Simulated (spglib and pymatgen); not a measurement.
**SrP in P-62m**

Space group P-62m (No. 189); a = 8.0855 Å, b = 8.0855 Å, c = 6.0470 Å, α = 90.00°, β = 90.00°, γ = 120.00°

```csv
atom,site,symmetry,x,y,z
Sr,3g,m2m,0.3601,0.3601,0.5000
Sr,3f,m2m,0.0000,0.3049,0.0000
P,4h,3..,0.3333,0.6667,0.1907
P,2e,3.m,0.0000,0.0000,0.3144
```

In the conventional cell, repeated periodically, the Sr atom at (0.0000, 0.3049, 0.0000) of the first cell is replaced by Sc; no atom relaxes.

Which space group has the crystal after this change?

Orthorhombic, point group mm2 (order 4, from 12), Pearson symbol oS24. (No energy is implied.) Sites in one of the equivalent settings:

Space group Amm2 (No. 38); a = 6.047 Å, b = 14.005 Å, c = 8.086 Å, α = 90.00°, β = 90.00°, γ = 90.00°

```
atom  site  symmetry       x       y       z
----  ----  --------  ------  ------  ------
Sr      2b       mm2  0.5000  0.5000  0.1399
Sr      4e       m..  0.5000  0.1801  0.1801
Sc      2a       mm2  0.0000  0.0000  0.3049
Sr      4d       m..  0.0000  0.3475  0.3475
P       8f         1  0.1907  0.3333  0.0000
P       4c       .m.  0.3144  0.0000  0.0000
```

Structure: Materials Project mp-7931, relaxed with DFT. Analysis: spglib and pymatgen, 0.01 Å.
